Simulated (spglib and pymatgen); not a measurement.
## MgSnP₂ in I-42d

```cif
data_Mg4P8Sn4
_chemical_formula_sum 'Mg4 Sn4 P8'
_space_group_name_H-M_alt 'I-42d'
_space_group_IT_number 122
_space_group_name_Hall 'I -4 2bw'
_cell_length_a 5.90049
_cell_length_b 5.90049
_cell_length_c 11.48750
_cell_angle_alpha 90.000
_cell_angle_beta 90.000
_cell_angle_gamma 90.000
loop_
_atom_site_label
_atom_site_type_symbol
_atom_site_symmetry_multiplicity
_atom_site_Wyckoff_symbol
_atom_site_fract_x
_atom_site_fract_y
_atom_site_fract_z
_atom_site_occupancy
Mg1 Mg 4 b 0.00000 0.00000 0.50000 1
Sn1 Sn 4 a 0.00000 0.00000 0.00000 1
P1 P 8 d 0.25000 0.25444 0.37500 1
```

Question: Decompose the zone-centre vibrations into irreducible representations and say which are IR or Raman active.

Answer: Point group -42m, 8 atoms in the primitive cell, 24 modes. Γ = A1 + 2A2 + 3B1 + 4B2 + 7E. Acoustic: B2 + E. IR active: 3B2 + 6E. Raman active: A1 + 3B1 + 3B2 + 6E. Silent: 2A2. (Labels as in phonopy's character tables, standard setting.)

Question: State what symmetry allows for the dielectric, piezoelectric and elastic tensors.

Answer: 
| Quantity | Value |
|---|---|
| Point group | -42m |
| Centre of inversion | no |
| Chiral (Sohncke) group | no |
| Spontaneous polarisation | forbidden |
| Dielectric tensor | 2 independent; non-zero ε11, ε22, ε33 |
| Piezoelectric tensor | 2 independent; non-zero d14, d25, d36 |
| Elastic tensor | 6 independent; non-zero C11, C12, C13, C22, C23, C33, C44, C55, C66 |

(Cartesian frame: a along x, b in the xy plane; Voigt indices.)

Coordinates from mp-1009083 of the Materials Project (computed, not measured). Analysis: spglib and pymatgen, 0.01 Å.
